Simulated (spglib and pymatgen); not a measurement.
LiNi₄O₅: one structure

This cell was written in a non-standard basis with a shifted origin.

```yaml
crystal:
  lattice:
    - [6.58581, 0.00000, 0.00000]
    - [0.00000, 0.00000, -4.16615]
    - [3.29290, 3.29290, -2.08308]
  atoms:
    - { symbol: Li, position: [0.49724, 0.97018, 0.89500] }
    - { symbol: Ni, position: [0.09960, 0.36903, 0.09730] }
    - { symbol: Ni, position: [0.30190, 0.17369, 0.48798] }
    - { symbol: Ni, position: [0.69258, 0.76667, 0.30202] }
    - { symbol: Ni, position: [0.89488, 0.57133, 0.69270] }
    - { symbol: O, position: [0.70342, 0.27922, 0.27692] }
    - { symbol: O, position: [0.90914, 0.07304, 0.68928] }
    - { symbol: O, position: [0.08534, 0.86732, 0.10072] }
    - { symbol: O, position: [0.49724, 0.47018, 0.89500] }
    - { symbol: O, position: [0.29106, 0.66114, 0.51308] }
```

Problem. What is the symmetry of this crystal? Give space group, standard cell and sites.

Solution. Tetragonal, point group 4/m, Pearson symbol tI20; the primitive cell holds 10 atoms. Sites, in one of the equivalent choices of origin:

Space group I4/m (No. 87); a = b = 6.5858 Å, c = 4.1662 Å, α = β = γ = 90.00°

```tsv
atom	site	symmetry	x	y	z
Li	2a	4/m..	0.0000	0.0000	0.0000
Ni	8h	m..	0.2035	0.3988	0.0000
O	8h	m..	0.3090	0.1029	0.0000
O	2b	4/m..	0.0000	0.0000	0.5000
```

The structure is the DFT-relaxed one (GGA, GGA+U or r2SCAN) of Materials Project entry mp-677318. Analysis: spglib and pymatgen, 0.01 Å.
